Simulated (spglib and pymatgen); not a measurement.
Cs2TlCrF6 in Fm-3m

```cif
data_Cr4Cs8F24Tl4
_chemical_formula_sum 'Cs8 Cr4 Tl4 F24'
_space_group_name_H-M_alt 'Fm-3m'
_space_group_IT_number 225
_space_group_name_Hall '-F 4 2 3'
_cell_length_a 9.34096
_cell_length_b 9.34096
_cell_length_c 9.34096
_cell_angle_alpha 90.000
_cell_angle_beta 90.000
_cell_angle_gamma 90.000
loop_
_atom_site_label
_atom_site_type_symbol
_atom_site_symmetry_multiplicity
_atom_site_Wyckoff_symbol
_atom_site_fract_x
_atom_site_fract_y
_atom_site_fract_z
_atom_site_occupancy
Cs1 Cs 8 c 0.25000 0.25000 0.25000 1
Cr1 Cr 4 a 0.00000 0.00000 0.00000 1
Tl1 Tl 4 b 0.50000 0.50000 0.50000 1
F1 F 24 e 0.00000 0.00000 0.20865 1
```

**Question.** Describe the stacking of atomic layers parallel to (110) and the surface mesh of an ideal cut.

**Answer.** Surface mesh 6.605 Å × 9.341 Å, angle 90.0°, area 61.70 Å². The stacking repeats (up to a lateral shift) every 3.303 Å. Layers (atoms within 0.1 Å grouped), per mesh:

```csv
layer,height (Å),atoms,formal charge,gap to next (Å)
1,0.00,F2,-2,0.55
2,0.55,F2,-2,1.38
3,1.92,Cs2 Cr F2 Tl,+4,1.38
```

With formal charges Cs +1, Tl +1, Cr +3, F -1: the layers are charged, but a repeat unit that starts at layer 2 has no dipole, Tasker type II (non-polar for that cut).

The structure is the DFT-relaxed one (GGA, GGA+U or r2SCAN) of Materials Project entry mp-1112495. (spglib and pymatgen; tolerance 0.01 Å.)
